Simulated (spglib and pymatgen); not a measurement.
Simulated powder pattern, Fe Kα, λ = 1.93735 Å (kinematic, ideal powder, no thermal factors, no anomalous dispersion; the 14 strongest lines at most, above 1 %, up to 2θ = 90°):

```
2θ (°)  I/Imax (%)
------  ----------
34.67           38
36.57           43
40.78          100
41.21           91
41.94           74
42.77           68
43.16           33
56.17           48
56.84           49
61.11           42
64.18           58
76.89           27
77.46           26
77.73           23
```

Problem. Pick the candidate that matches the pattern.
A) Fe2SbTe3, Pm (No. 6), a = 5.3370 Å, b = 3.7936 Å, c = 6.3126 Å, α = γ = 90.00°, β = 90.84°
B) Hf2Sb3Te, Cm (No. 8), a = 10.6627 Å, b = 3.6923 Å, c = 8.7512 Å, α = γ = 90.00°, β = 119.06°
C) CoSbTe, P2/m (No. 10), a = 5.2690 Å, b = 3.8108 Å, c = 6.2307 Å, α = γ = 90.00°, β = 91.22°
D) DySbTe3, R3m, hexagonal axes (No. 160), a = b = 4.3561 Å, c = 31.4143 Å, α = β = 90.00°, γ = 120.00°

Solution. C, CoSbTe, P2/m (No. 10), a = 5.2690 Å, b = 3.8108 Å, c = 6.2307 Å, α = γ = 90.00°, β = 91.22°

Other candidates: DySbTe3, DFT-relaxed, Materials Project mp-1225550; Fe2SbTe3, DFT-relaxed, Materials Project mp-1224691; Hf2Sb3Te, DFT-relaxed, Materials Project mp-1224341.

Structure: Materials Project mp-1226005, relaxed with DFT. Analysis: spglib and pymatgen, 0.01 Å.
